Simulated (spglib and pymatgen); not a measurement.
# Sc5Bi3 in Pnma

```cif
data_Bi12Sc20
_chemical_formula_sum 'Sc20 Bi12'
_space_group_name_H-M_alt 'Pnma'
_space_group_IT_number 62
_space_group_name_Hall '-P 2ac 2n'
_cell_length_a 11.33686
_cell_length_b 8.95687
_cell_length_c 7.82967
_cell_angle_alpha 90.000
_cell_angle_beta 90.000
_cell_angle_gamma 90.000
loop_
_atom_site_label
_atom_site_type_symbol
_atom_site_symmetry_multiplicity
_atom_site_Wyckoff_symbol
_atom_site_fract_x
_atom_site_fract_y
_atom_site_fract_z
_atom_site_occupancy
Sc1 Sc 8 d 0.43552 0.06484 0.30652 1
Sc2 Sc 4 c 0.23055 0.75000 0.17588 1
Sc3 Sc 4 c 0.00602 0.75000 0.47904 1
Sc4 Sc 4 c 0.21286 0.25000 0.16034 1
Bi1 Bi 8 d 0.17571 0.00935 0.43571 1
Bi2 Bi 4 c 0.02590 0.25000 0.90194 1
```

Q: Decompose the zone-centre vibrations into irreducible representations and say which are IR or Raman active.

A: Point group mmm, 32 atoms in the primitive cell, 96 modes. Γ = 14Ag + 10B1g + 14B2g + 10B3g + 10Au + 14B1u + 10B2u + 14B3u. Acoustic: B1u + B2u + B3u. IR active: 13B1u + 9B2u + 13B3u. Raman active: 14Ag + 10B1g + 14B2g + 10B3g. Silent: 10Au. (Labels as in phonopy's character tables, standard setting.)

Structure: Materials Project mp-607138, relaxed with DFT. Analysis: spglib and pymatgen, 0.01 Å.
